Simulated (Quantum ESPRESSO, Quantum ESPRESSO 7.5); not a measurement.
**NaMgI3 (cubic perovskite type): gap and tunnelling decay against the lattice constant**

Aim: the equilibrium lattice constant of NaMgI3 (cubic perovskite type), and how gap and tunnelling decay along [001] change around it.

Program: Quantum ESPRESSO 7.5. Level of theory: plane-wave DFT, PBE, GBRV ultrasoft pseudopotentials. Results are calculated unless marked as measured.

The structure was built from a prototype and need not be the compound's stable phase.

### Step 1. Starting point

The structure is cubic, space group Pm-3m (No. 221). The conventional cell has a = 5.293 Å, b = 5.293 Å, c = 5.293 Å, α = 90.00°, β = 90.00°, γ = 90.00°. Nearest to Na lie 12 I at 3.74 Å. Nearest to I lie 2 Mg at 2.65 Å and 4 Na at 3.74 Å. Nearest to Mg lie 6 I at 2.65 Å. Farther neighbours and most contacts between anions are not listed.

### Step 2. SCF with pw.x, a = 5.293 Å

pwcond needs a cell whose third axis lies along the current and stands perpendicular to the other two.

File a0.scf.in:

```
&control
  prefix = 'a0.scf'
  outdir = './out'
  pseudo_dir = './pseudo'
  calculation = 'scf'
  tprnfor = .true.
/
&system
  ibrav = 0
  nat = 5
  ntyp = 3
  ecutwfc = 40
  ecutrho = 200
  occupations = 'fixed'
  nbnd = 24
/
&electrons
  conv_thr = 1e-09
  mixing_beta = 0.6
  electron_maxstep = 120
/
ATOMIC_SPECIES
  Na  22.9898  na_pbe_v1.5.uspp.F.UPF
  I   126.9045  i_pbe_v1.uspp.F.UPF
  Mg  24.3050  mg_pbe_v1.4.uspp.F.UPF
CELL_PARAMETERS angstrom
  5.29300000000000 0.00000000000000 0.00000000000000
  0.00000000000000 5.29300000000000 0.00000000000000
  0.00000000000000 0.00000000000000 5.29300000000000
ATOMIC_POSITIONS crystal
  Na  0.000000000000 0.000000000000 0.000000000000
  I   0.500000000000 0.500000000000 0.000000000000
  Mg  0.500000000000 0.500000000000 0.500000000000
  I   0.500000000000 0.000000000000 0.500000000000
  I   0.000000000000 0.500000000000 0.500000000000
K_POINTS automatic
  6 6 6 0 0 0
```

Command:

```sh
$ OMP_NUM_THREADS=1 mpirun -n 4 pw.x -nk 4 -in a0.scf.in > a0.scf.out
```

What it wrote:

```text
Program PWSCF v.7.5 starts
[citation notice left out]

     Parallel version (MPI & OpenMP), running on       4 processor cores
     Number of MPI processes:                 4
     Threads/MPI process:                     1

     MPI processes distributed on     1 nodes
[...]
Current dimensions of program PWSCF are:
     Max number of different atomic species (ntypx) = 10
     Max number of k-points (npk) =  40000
     Max angular momentum in pseudopotentials (lmaxx) =  4
     Message from routine setup:
     using ibrav=0 with symmetry is DISCOURAGED, use correct ibrav instead

     K-points division:     npool     =       4
     Subspace diagonalization in iterative solution of the eigenvalue problem:
     a serial algorithm will be used

     G-vector sticks info
     --------------------
     sticks:   dense  smooth     PW     G-vecs:    dense   smooth      PW
     Sum        1597    1281    373                47833    34265    5449

     Using Slab Decomposition

     bravais-lattice index     =            0
     lattice parameter (alat)  =      10.0023  a.u.
     unit-cell volume          =    1000.6963 (a.u.)^3
     number of atoms/cell      =            5
     number of atomic types    =            3
     number of electrons       =        40.00
     number of Kohn-Sham states=           24
     kinetic-energy cutoff     =      40.0000  Ry
     charge density cutoff     =     200.0000  Ry
     scf convergence threshold =      1.0E-09
     mixing beta               =       0.6000
     number of iterations used =            8  plain     mixing
     Exchange-correlation=  SLA  PW   PBX  PBC
                           (   1   4   3   4   0   0   0)

     celldm(1)=  10.002320  celldm(2)=   0.000000  celldm(3)=   0.000000
     celldm(4)=   0.000000  celldm(5)=   0.000000  celldm(6)=   0.000000

     crystal axes: (cart. coord. in units of alat)
               a(1) = (   1.000000   0.000000   0.000000 )
               a(2) = (   0.000000   1.000000   0.000000 )
               a(3) = (   0.000000   0.000000   1.000000 )

     reciprocal axes: (cart. coord. in units 2 pi/alat)
               b(1) = (  1.000000  0.000000  0.000000 )
               b(2) = (  0.000000  1.000000  0.000000 )
               b(3) = (  0.000000  0.000000  1.000000 )

     PseudoPot. # 1 for Na read from file:
     ./pseudo/na_pbe_v1.5.uspp.F.UPF
     Pseudo is Ultrasoft, Zval =  9.0
     Generated by new atomic code, or converted to UPF format
     Using radial grid of  819 points,  5 beta functions with:
                l(1) =   0
                l(2) =   0
                l(3) =   1
                l(4) =   1
                l(5) =   2
     Q(r) pseudized with  8 coefficients,  rinner =    1.250   1.250   1.250
                                                       1.250   1.250

     PseudoPot. # 2 for I  read from file:
     ./pseudo/i_pbe_v1.uspp.F.UPF
     Pseudo is Ultrasoft + core correction, Zval =  7.0
     Generated by new atomic code, or converted to UPF format
     Using radial grid of  893 points,  6 beta functions with:
                l(1) =   0
                l(2) =   0
                l(3) =   1
                l(4) =   1
                l(5) =   2
                l(6) =   2
     Q(r) pseudized with  8 coefficients,  rinner =    1.500   1.500   1.500
                                                       1.500   1.500

     PseudoPot. # 3 for Mg read from file:
     ./pseudo/mg_pbe_v1.4.uspp.F.UPF
     Pseudo is Ultrasoft, Zval = 10.0
     Generated by new atomic code, or converted to UPF format
     Using radial grid of  821 points,  7 beta functions with:
                l(1) =   0
                l(2) =   0
                l(3) =   0
                l(4) =   1
                l(5) =   1
                l(6) =   2
                l(7) =   2
     Q(r) pseudized with  8 coefficients,  rinner =    1.200   1.200   1.200
                                                       1.200   1.200

     atomic species   valence    mass     pseudopotential
     Na                9.00    22.98980     Na( 1.00)
     I                 7.00   126.90450     I ( 1.00)
     Mg               10.00    24.30500     Mg( 1.00)

     48 Sym. Ops., with inversion, found

   Cartesian axes

     site n.     atom                  positions (alat units)
         1        Na     tau(   1) = (   0.0000000   0.0000000   0.0000000  )
         2        I      tau(   2) = (   0.5000000   0.5000000   0.0000000  )
         3        Mg     tau(   3) = (   0.5000000   0.5000000   0.5000000  )
         4        I      tau(   4) = (   0.5000000   0.0000000   0.5000000  )
         5        I      tau(   5) = (   0.0000000   0.5000000   0.5000000  )

     number of k points=    20
                       cart. coord. in units 2pi/alat
        k(    1) = (   0.0000000   0.0000000   0.0000000), wk =   0.0092593
        k(    2) = (   0.0000000   0.0000000   0.1666667), wk =   0.0555556
        k(    3) = (   0.0000000   0.0000000   0.3333333), wk =   0.0555556
        k(    4) = (   0.0000000   0.0000000  -0.5000000), wk =   0.0277778
        k(    5) = (   0.0000000   0.1666667   0.1666667), wk =   0.1111111
        k(    6) = (   0.0000000   0.1666667   0.3333333), wk =   0.2222222
        k(    7) = (   0.0000000   0.1666667  -0.5000000), wk =   0.1111111
        k(    8) = (   0.0000000   0.3333333   0.3333333), wk =   0.1111111
        k(    9) = (   0.0000000   0.3333333  -0.5000000), wk =   0.1111111
        k(   10) = (   0.0000000  -0.5000000  -0.5000000), wk =   0.0277778
[...]
k(   20) = (  -0.5000000  -0.5000000  -0.5000000), wk =   0.0092593

     Dense  grid:    47833 G-vectors     FFT dimensions: (  45,  45,  45)

     Smooth grid:    34265 G-vectors     FFT dimensions: (  45,  45,  45)

     Estimated max dynamical RAM per process >      87.57 MB

     Estimated total dynamical RAM >     315.24 MB

     Check: negative core charge=   -0.000003

     Initial potential from superposition of free atoms

     starting charge      39.6932, renormalised to      40.0000
     Starting wfcs are   22 randomized atomic wfcs +    2 random wfcs

     total cpu time spent up to now is        0.8 secs

     per-process dynamical memory:    50.0 Mb

     Self-consistent Calculation

     iteration #  1     ecut=    40.00 Ry     beta= 0.60
     Davidson diagonalization with overlap
     ethr =  1.00E-02,  avg # of iterations =  5.8

     Threshold (ethr) on eigenvalues was too large:
     Diagonalizing with lowered threshold

     Davidson diagonalization with overlap
     ethr =  2.61E-04,  avg # of iterations =  3.5

     total cpu time spent up to now is        2.0 secs

     total energy              =    -417.86340696 Ry
     estimated scf accuracy    <       0.10211574 Ry

     iteration #  2     ecut=    40.00 Ry     beta= 0.60
[...]
total energy              =    -417.88107740 Ry
     estimated scf accuracy    <       0.00470996 Ry

     iteration #  3     ecut=    40.00 Ry     beta= 0.60
[...]
total energy              =    -417.88128066 Ry
     estimated scf accuracy    <       0.00057647 Ry

     iteration #  4     ecut=    40.00 Ry     beta= 0.60
[...]
total energy              =    -417.88136637 Ry
     estimated scf accuracy    <       0.00000924 Ry

     iteration #  5     ecut=    40.00 Ry     beta= 0.60
[...]
total energy              =    -417.88138477 Ry
     estimated scf accuracy    <       0.00000144 Ry

     iteration #  6     ecut=    40.00 Ry     beta= 0.60
[...]
total energy              =    -417.88138520 Ry
     estimated scf accuracy    <       0.00000012 Ry

     iteration #  7     ecut=    40.00 Ry     beta= 0.60
[...]
total energy              =    -417.88138524 Ry
     estimated scf accuracy    <          2.6E-09 Ry

     iteration #  8     ecut=    40.00 Ry     beta= 0.60
[...]
End of self-consistent calculation

          k = 0.0000 0.0000 0.0000 (  4337 PWs)   bands (ev):

   -70.6979 -47.5693 -37.4780 -37.4780 -37.4780 -19.4729 -19.4729 -19.4729
    -8.3685  -6.7269  -6.7269   0.4762   0.4762   0.4762   3.6455   3.6455
     3.6455   4.2456   4.2456   4.2456   6.0416   8.0191   9.6241   9.6241

          k = 0.0000 0.0000 0.1667 (  4284 PWs)   bands (ev):

   -70.6979 -47.5693 -37.4780 -37.4780 -37.4779 -19.4729 -19.4729 -19.4729
    -8.2902  -6.8431  -6.7220   0.5611   0.5611   0.6104   3.4888   3.4888
     3.5221   3.7380   4.1306   4.1306   6.4003   8.5951   9.7155  10.1256

          k = 0.0000 0.0000 0.3333 (  4260 PWs)   bands (ev):

   -70.6979 -47.5693 -37.4780 -37.4780 -37.4776 -19.4731 -19.4728 -19.4728
    -8.0837  -7.1236  -6.7120   0.7669   0.7669   0.9907   2.8199   3.0493
     3.0493   3.2987   4.0539   4.0539   7.3606   9.5965   9.8797   9.9391

          k = 0.0000 0.0000-0.5000 (  4292 PWs)   bands (ev):

   -70.6979 -47.5693 -37.4780 -37.4780 -37.4775 -19.4732 -19.4728 -19.4728
    -7.9171  -7.3263  -6.7070   0.8995   0.8995   1.3587   2.2382   2.7925
     2.7925   3.1966   4.0457   4.0457   8.5358   8.8578  10.0847  10.1314

          k = 0.0000 0.1667 0.1667 (  4250 PWs)   bands (ev):

   -70.6979 -47.5693 -37.4780 -37.4779 -37.4779 -19.4729 -19.4729 -19.4728
    -8.2133  -6.8839  -6.7820   0.3457   0.6478   1.0312   2.8504   3.4142
     3.5337   3.6936   3.9360   4.2322   6.7134   8.9230  10.0854  10.2556

          k = 0.0000 0.1667 0.3333 (  4266 PWs)   bands (ev):

   -70.6979 -47.5693 -37.4780 -37.4779 -37.4776 -19.4731 -19.4729 -19.4728
    -8.0096  -7.1217  -6.7952   0.3417   0.8598   1.5676   2.1396   3.0601
     3.0677   3.7569   3.7754   4.1012   7.6068   9.7197  10.1370  10.3444

[...]
highest occupied, lowest unoccupied level (ev):     5.0415    6.0416

!    total energy              =    -417.88138524 Ry
     estimated scf accuracy    <          4.6E-10 Ry

     The total energy is the sum of the following terms:
     one-electron contribution =    -200.79010190 Ry
     hartree contribution      =     110.56134658 Ry
     xc contribution           =    -177.01477507 Ry
     ewald contribution        =    -150.63785485 Ry

     convergence has been achieved in   8 iterations

     Forces acting on atoms (cartesian axes, Ry/au):

     atom    1 type  1   force =     0.00000000    0.00000000    0.00000000
     atom    2 type  2   force =     0.00000000    0.00000000    0.00000000
     atom    3 type  3   force =     0.00000000    0.00000000    0.00000000
     atom    4 type  2   force =     0.00000000    0.00000000    0.00000000
     atom    5 type  2   force =     0.00000000    0.00000000    0.00000000

     Total force =     0.000000     Total SCF correction =     0.000000

[...]
=------------------------------------------------------------------------------=
   JOB DONE.
=------------------------------------------------------------------------------=
```

Elapsed: 7.8 s, on 4 MPI ranks of Intel Xeon 6975P-C (Granite Rapids), shared host; peak memory 0.49 GiB.

This step gave:

| Item | Value |
| --- | --- |
| free energy | -5685.5659 eV |
| valence top, on the run's zero | 5.041 eV |
| conduction bottom, on the run's zero | 6.042 eV |
| gap by band count | 1.000 eV |

(Part 1 of 4 ends here.)

[Logs are printed without paths, hosts, clocks, repeated set-up lines and the standing remarks that a program may print on its own settings, such as how far it seeks lower states.]

[Hosts, paths, dates, database ids (printed as entryN), source tags and the programs' standing remarks are cut or masked in the printed files.]

[Maps of the electrostatic potential energy from the unnamed code leave out the sawtooth potential of an applied field or a dipole correction, so their vacuum need not be flat; planar profiles and work functions include it.]
